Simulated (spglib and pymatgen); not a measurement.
Space group P4/mbm (No. 127); a = 7.6115 Å, b = 7.6115 Å, c = 3.8963 Å, α = 90.00°, β = 90.00°, γ = 90.00°

```csv
atom,site,symmetry,x,y,z
Y,4h,m.2m,0.3297,0.1703,0.5000
Mg,2a,4/m..,0.0000,0.0000,0.0000
Pd,4g,m.2m,0.1309,0.3691,0.0000
```

Compute the powder pattern for Cu Kα radiation (λ = 1.54184 Å).

Simulated powder pattern, Cu Kα, λ = 1.54184 Å (kinematic, ideal powder, no thermal factors, no anomalous dispersion; the 30 strongest lines at most, above 1 %, up to 2θ = 90°):

| 2θ (°) | d (Å) | I/Imax (%) | hkl |
|---|---|---|---|
| 16.47 | 5.382 | 26 | (110) |
| 22.82 | 3.896 | 2.0 | (001) |
| 23.37 | 3.806 | 6.3 | (200) |
| 32.90 | 2.723 | 7.8 | (201) |
| 33.29 | 2.691 | 2.1 | (220) |
| 35.00 | 2.563 | 100 | (211) |
| 37.36 | 2.407 | 25 | (310) |
| 42.84 | 2.111 | 7.0 | (320) |
| 46.62 | 1.948 | 11 | (002) |
| 47.80 | 1.903 | 8.3 | (400) |
| 49.08 | 1.856 | 6.8 | (321) |
| 49.37 | 1.846 | 3.1 | (410) |
| 49.78 | 1.832 | 2.8 | (112) |
| 50.90 | 1.794 | 8.0 | (330) |
| 53.60 | 1.710 | 2.1 | (401) |
| 55.05 | 1.668 | 8.6 | (411) |
| 61.21 | 1.514 | 11 | (312) |
| 65.16 | 1.432 | 3.8 | (322) |
| 67.15 | 1.394 | 4.2 | (511) |
| 68.99 | 1.361 | 5.3 | (402) |
| 69.91 | 1.346 | 2.6 | (440) |
| 70.24 | 1.340 | 2.2 | (412) |
| 70.93 | 1.329 | 13 | (521) |
| 71.49 | 1.320 | 5.7 | (332) |
| 74.62 | 1.272 | 2.5 | (441) |
| 74.85 | 1.269 | 1.9 | (600) |
| 77.05 | 1.238 | 3.5 | (531) |
| 78.89 | 1.213 | 8.9 | (213) |
| 85.38 | 1.137 | 2.2 | (541) |
| 88.26 | 1.107 | 2.8 | (442) |

Coordinates from mp-1205518 of the Materials Project (computed, not measured). By spglib and pymatgen, symprec 0.01 Å.
